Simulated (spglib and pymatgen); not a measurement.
Space group Pnma (No. 62); a = 12.517 Å, b = 5.804 Å, c = 7.214 Å, α = β = γ = 90.00°

```tsv
atom	site	symmetry	x	y	z
Ba	4c	.m.	0.1010	0.7500	0.0814
Dy	4c	.m.	0.2933	0.2500	0.1230
Dy	4c	.m.	0.0740	0.2500	0.4001
Mn	4c	.m.	0.1520	0.2500	0.8080
O	8d	1	0.4347	0.0017	0.1622
O	8d	1	0.2241	0.0012	0.3617
O	4c	.m.	0.1010	0.2500	0.0793
```

### Question
How many optical modes are there at Γ, of which symmetry, and which show in IR and Raman spectra?

### Answer
Point group mmm, 36 atoms in the primitive cell, 108 modes. Γ = 16Ag + 11B1g + 16B2g + 11B3g + 11Au + 16B1u + 11B2u + 16B3u. Acoustic: B1u + B2u + B3u. IR active: 15B1u + 10B2u + 15B3u. Raman active: 16Ag + 11B1g + 16B2g + 11B3g. Silent: 11Au. (Labels as in phonopy's character tables, standard setting.)

The structure is the DFT-relaxed one (GGA, GGA+U or r2SCAN) of Materials Project entry mp-541007. Worked out with spglib and pymatgen to 0.01 Å.
